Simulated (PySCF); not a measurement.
Gas-phase reaction: PH + 2 SiO + 4 H = H₃SiPH₂ + SiO₂

Energies from PySCF, thermal terms from the rigid-rotor harmonic-oscillator model, ideal gas at 1 bar. † marks an energy on the PBE0/def2-TZVP geometry and frequencies. CCSD(T) freezes the core. Open shells (unrestricted): PH (multiplicity 3), H (multiplicity 2); the rest are closed-shell singlets. B3LYP is the form with VWN-RPA correlation. CCSD(T) isn't extrapolated to the basis-set limit; its ΔH°(298 K) is -1054.5 kJ in def2-SVP and -1138.9 kJ in def2-TZVPP. The harmonic model lacks anharmonicity and excited electronic states, which grow with temperature; levels with a mode under 35 cm⁻¹ are left out. Internal rotation in H₃SiPH₂ is treated as a harmonic vibration of one conformer, which makes the entropy rough. Warning, large T1 diagnostic: SiO, SiO₂ (CCSD(T)/def2-SVP†).

ΔH° and ΔS° at 298 K: B3LYP/def2-TZVP† -1152 kJ, -567 J/K; BLYP/def2-TZVP† -1121 kJ, -567 J/K; CCSD(T)/def2-SVP† -1055 kJ, -567 J/K.

Task: With the heat capacities included, give log10 K (1 bar) at 500, 1000, 1600, 1800, 2000 K from B3LYP/def2-TZVP†, BLYP/def2-TZVP†, CCSD(T)/def2-SVP†.

Result: 
| T (K) | B3LYP/def2-TZVP† | BLYP/def2-TZVP† | CCSD(T)/def2-SVP† |
|---|---|---|---|
| 500 | 90.4 | 87.2 | 80.3 |
| 1000 | 29.6 | 28.0 | 24.5 |
| 1600 | 6.8 | 5.8 | 3.6 |
| 1800 | 2.6 | 1.7 | -0.2 |
| 2000 | -0.8 | -1.6 | -3.3 |
